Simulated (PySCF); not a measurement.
C2H7BeN (SMILES [BeH][N](C)C), singlet, at a GFN2-xTB geometry (such geometries of metal compounds can be far from the true shape). Base run: PySCF with CAMB3LYP/6-31G, polarisability.

PySCF was given this input:
```python
from pyscf import gto, scf, dft
from pyscf.prop import polarizability

mol = gto.Mole()
mol.atom = '''
    Be   -1.738000    0.157566   -0.160686
    H    -2.996471    0.271659   -0.277037
    N    -0.237757    0.021555   -0.021982
    C     0.634700    1.058182    0.469064
    C     0.510366   -1.161993   -0.363197
    H     1.174468    0.729091    1.367928
    H     1.382550    1.337483   -0.286131
    H     0.050650    1.941197    0.720378
    H     1.254486   -0.949299   -1.143360
    H     1.046404   -1.557691    0.510698
    H    -0.166184   -1.930722   -0.731060
'''
mol.basis = '6-31g'
mol.charge = 0
mol.spin = 0
mol.verbose = 3
mol.build()

mf = dft.RKS(mol)
mf.xc = 'camb3lyp'
mf.kernel()
alpha = mf.Polarizability().polarizability()[2, 2]
print('alpha_zz =', alpha)
```

Each row names what was changed in the base input (with any setting that the change needs).

```csv
change,alpha_zz (bohr³),basis functions,core-seconds (rough)
base,35.08,50,20
finite field (a.u.) = 2e-4; conv_tol = 1e-6,34.94,50,20
basis = 6-31G*,36.23,70,50
basis = STO-3G,17.65,27,7
functional = hf,(withheld),50,0.7
"functional = lda,vwn",37.59,50,8
functional = pbe,(withheld),50,9
finite field (a.u.) = 0.05; conv_tol = 1e-11,35.32,50,30
basis = 6-31+G*,41.13,86,60
basis = cc-pVDZ,39.49,91,70
finite field (a.u.) = 0.005; conv_tol = 1e-11,35.08,50,30
finite field (a.u.) = 0.001; conv_tol = 1e-6,35.05,50,20
```

Problem. What belongs in the gaps?

Solution. 
- functional = hf, alpha_zz (bohr³): 33.54
- functional = pbe, alpha_zz (bohr³): 36.98

Finite-field rows take the second difference of the energy in a field along z; a small field with loose convergence shows SCF noise divided by the square of the field, and a large one adds hyperpolarisability.
